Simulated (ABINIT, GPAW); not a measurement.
An ABINIT input for a self-consistent single point of ZrO₂ (P1, 6 atoms in the cell) (DFT, PBE, plane waves, norm-conserving pseudopotentials (PseudoDojo nc-sr-05 PBE standard)):

```
# ZrO2, PseudoDojo nc-sr-05 PBE standard
pp_dirpath "./"
pseudos "Zr.upf, O.upf"
acell 6.8033353021 6.8033353021 9.8741213573
rprim
         1.0000000000    0.0000000000    0.0000000000
         0.0000000000    1.0000000000    0.0000000000
         0.0000000000    0.0000000000    1.0000000000
natom 6
ntypat 2
znucl 40 8
typat 1 1 2 2 2 2
xred
         0.9983660000    0.0032960000    0.9976460000
         0.4969370000    0.4974050000    0.4953200000
         0.9939050000    0.5061770000    0.3096250000
         0.0102490000    0.4972510000    0.8018440000
         0.4991580000    0.9964520000    0.1925320000
         0.5013850000    0.9994190000    0.7030330000
ecut 42 Ha
ixc 11
occopt 1
nband 26
kptopt 1
ngkpt 6 6 4
nshiftk 1
shiftk 0 0 0
nstep 80
toldfe 1.0e-09
diemac 12
prtwf 0
prtden 0
prtvol 1
enunit 1
```

Question: Write the same calculation as an input for GPAW.

Answer: This is the input that was run; spellings and numerical settings could be chosen otherwise.

```python
from ase import Atoms
from ase.units import GPa
from gpaw import GPAW

atoms = Atoms(['Zr', 'Zr', 'O', 'O', 'O', 'O'],
              cell=[[3.600170, 0.000000, 0.000000],
                    [0.000000, 3.600170, 0.000000],
                    [0.000000, 0.000000, 5.225160]],
              positions=[[-0.005883, 0.011866, -0.012300],
                         [1.789058, 1.790743, 2.588126],
                         [-0.021943, 1.822323, 1.617840],
                         [0.036898, 1.790188, 4.189763],
                         [1.797054, -0.012773, 1.006011],
                         [1.805071, -0.002092, 3.673460]],
              pbc=True)

calc = GPAW(mode={'name': 'pw', 'ecut': 950},
            xc='PBE',
            kpts={'size': (6, 6, 4), 'gamma': True},
            occupations={'name': 'fermi-dirac', 'width': 0.0},
            nbands=-4,
            convergence={'forces': 0.001, 'bands': -2},
            symmetry={'symmorphic': False, 'tolerance': 0.0005},
            maxiter=120)

atoms.calc = calc

energy = atoms.get_potential_energy()
print('Energy (eV):', round(energy, 6))
forces = atoms.get_forces()
print('Forces (eV/Ang):')
print(forces.round(5))
stress = atoms.get_stress()
print('Stress (GPa, Voigt):', (stress / GPa).round(4))
```

Basis settings and potentials, where a program has them, do not carry over. This input uses DFT PBE, plane waves, GPAW PAW datasets PBE (gpaw-data 1.0.1).

The starting cell comes from a database of computed structures (which also holds hypothetical and non-ambient phases and stackings), without a prior relaxation at this level. Its atoms were displaced at random from the sites of space group no. 137.
